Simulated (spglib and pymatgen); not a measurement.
Film: LuAl2Ni, Cmcm (No. 63), a = 4.0173 Å, b = 9.8105 Å, c = 6.8044 Å, α = β = γ = 90.00°.

Substrate: GaAs, F-43m (No. 216), a = b = c = 5.7502 Å, α = β = γ = 90.00°; face (111).

Find a small coincidence cell for low-index faces of LuAl2Ni on GaAs (111), and its misfit.

One answer among several that fit: lattice matching after Zur and McGill, cells up to 250 Å², about 3 % in length and 1 % in angle, strain as put on the film; geometry alone, chemistry at the interface ignored.

```tsv
film face	film meshes	substrate meshes	area (Å²)	side 1 (Å)	side 2 (Å)	angle (°)	strain 1 (%)	strain 2 (%)
(100)	none	–	–	–	–	–	–	–
(010)	none	–	–	–	–	–	–	–
(001)	5	7	100.2	4.07	24.73	85.3	+1.2	+0.5
(110)	none	–	–	–	–	–	–	–
```

GaAs: Coordinates from mp-2534 of the Materials Project (computed, not measured).

The structure is the DFT-relaxed one (GGA, GGA+U or r2SCAN) of Materials Project entry mp-1025389. Worked out with spglib and pymatgen to 0.01 Å.
